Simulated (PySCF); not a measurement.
Gas-phase reaction: (CH3)2Si + 5 (CH3)2SiH2 → 4 (CH3)3SiH + 2 SiH3

Method: PySCF energies plus ideal-gas RRHO corrections (1 bar). † marks an energy on the PBE0/def2-TZVP geometry and frequencies; other levels use their own. MP2 and CCSD(T) freeze the core. 6-31G* has spherical d functions here. Open shells (unrestricted): SiH3 (multiplicity 2); the rest are closed-shell singlets. (CH3)2Si: computed as isolated molecules; such fragments, hydroxides, amides, oligomers or adducts are transient or little studied in the gas. MP2 isn't extrapolated to the basis-set limit. CCSD(T) isn't extrapolated to the basis-set limit.

| level | ΔH°(298 K), kJ |
|---|---|
| BLYP/def2-TZVP† | 95 |
| CCSD(T)/def2-SVP† | 75 |
| HF/6-31G* | ? |
| M06-2X/def2-TZVP† | 78 |
| MP2/def2-SVP† | ? |
| MP2/def2-TZVPP† | 68 |
| PBE/def2-SVP | ? |
| PBE/def2-TZVP† | 75 |
| LDA/def2-TZVP† | ? |

**Question.** Some entries are withheld; supply them.

**Answer.** 
- HF/6-31G*, ΔH°(298 K), kJ: 26
- MP2/def2-SVP†, ΔH°(298 K), kJ: 60
- PBE/def2-SVP, ΔH°(298 K), kJ: 74
- LDA/def2-TZVP†, ΔH°(298 K), kJ: 86
